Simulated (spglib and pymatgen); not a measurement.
An unreduced description of a crystal follows.

```yaml
crystal:
  lattice:
    - [0.16814, 0.40875, 3.86337]
    - [2.53036, -2.94578, 0.20155]
    - [5.15479, 4.11492, -4.57364]
  atoms:
    - { symbol: Co, position: [0.90315, 0.81088, 0.24681] }
    - { symbol: Co, position: [0.40315, 0.31088, 0.24681] }
    - { symbol: Gd, position: [0.22834, 0.31088, 0.57200] }
    - { symbol: Gd, position: [0.07796, 0.81088, 0.92162] }
    - { symbol: Si, position: [0.57787, 0.81088, 0.42153] }
    - { symbol: Si, position: [0.72843, 0.31088, 0.07209] }
```

Q: Reduce this cell to its standard setting and name the space group.

A: Tetragonal, point group 4/mmm, Pearson symbol tP6; the primitive cell holds 6 atoms. Sites, in one of the equivalent choices of origin:

Space group P4/nmm, origin choice 1 (No. 129); a = 3.889 Å, b = 3.889 Å, c = 7.022 Å, α = 90.00°, β = 90.00°, γ = 90.00°

```csv
atom,site,symmetry,x,y,z
Gd,2c,4mm,0.0000,0.5000,0.3252
Co,2a,-4m2,0.0000,0.0000,0.0000
Si,2c,4mm,0.5000,0.0000,0.1747
```

Structure: Materials Project mp-1077133, relaxed with DFT. By spglib and pymatgen, symprec 0.01 Å.
